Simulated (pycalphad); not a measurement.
**Freezing of Zn-Al alloys with rising Al**

All values are pycalphad results on the COST 507 light-alloy database (1999) (1 atm), not direct measurements. The database dates from 1999; later assessments differ in places, in temperatures and in the compounds included. Phase fractions are per mole of atoms.

Scheil-Gulliver runs (no diffusion in the solid, steps of 2 K) beside full equilibrium.

```tsv
alloy	liquidus (K)	Scheil, half solid (K)	Scheil, 80 % solid (K)	Scheil, invariant end (K)	liquid left at that end	equilibrium solidus (K)
Zn-12.95Al (wt.%)	720	at the invariant end	at the invariant end	654	0.57	654
Zn-21.4Al (wt.%)	762	682	at the invariant end	654	0.39	676
Zn-31.76Al (wt.%)	795	729	at the invariant end	654	0.26	706
```
